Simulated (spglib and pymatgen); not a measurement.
Zn3WN4: a form to analyse

An unreduced description of a crystal follows.

```yaml
crystal:
  lattice:
    - [7.36306, -4.44760, -0.63282]
    - [6.57386, 3.39000, 2.33757]
    - [2.40498, -5.82490, 1.68398]
  atoms:
    - { symbol: N, position: [0.84036, 0.56710, 0.97929] }
    - { symbol: N, position: [0.84036, 0.56710, 0.45349] }
    - { symbol: N, position: [0.99400, 0.06710, 0.79985] }
    - { symbol: N, position: [0.31117, 0.56661, 0.74558] }
    - { symbol: N, position: [0.52417, 0.06661, 0.03258] }
    - { symbol: N, position: [0.52954, 0.03366, 0.52721] }
    - { symbol: N, position: [0.37170, 0.53366, 0.18505] }
    - { symbol: N, position: [0.99400, 0.06710, 0.32565] }
    - { symbol: W, position: [0.88089, 0.68319, 0.17586] }
    - { symbol: W, position: [0.72129, 0.18319, 0.83546] }
    - { symbol: Zn, position: [0.21722, 0.18460, 0.58812] }
    - { symbol: Zn, position: [0.38214, 0.68460, 0.92320] }
    - { symbol: Zn, position: [0.21722, 0.18460, 0.09094] }
    - { symbol: Zn, position: [0.88390, 0.68361, 0.67285] }
    - { symbol: Zn, position: [0.38214, 0.68460, 0.42602] }
    - { symbol: Zn, position: [0.71744, 0.18361, 0.33931] }
```

Q: Determine the space group and list the independent atoms.

A: Orthorhombic, point group mm2, Pearson symbol oP16; the primitive cell holds 16 atoms. Sites, in one of the equivalent choices of origin:

Space group Pmn2₁ (No. 31); a = 6.5230 Å, b = 5.6433 Å, c = 5.3221 Å, α = β = γ = 90.00°

| atom | site | symmetry | x | y | z |
|---|---|---|---|---|---|
| Zn | 4b | 1 | 0.2486 | 0.1675 | 0.2307 |
| Zn | 2a | m.. | 0.0000 | 0.3332 | 0.7297 |
| W | 2a | m.. | 0.0000 | 0.6702 | 0.2293 |
| N | 4b | 1 | 0.2629 | 0.1732 | 0.6132 |
| N | 2a | m.. | 0.0000 | 0.3565 | 0.1127 |
| N | 2a | m.. | 0.5000 | 0.3289 | 0.0798 |

Structure: Materials Project mp-1245967, relaxed with DFT. Analysis: spglib and pymatgen, 0.01 Å.
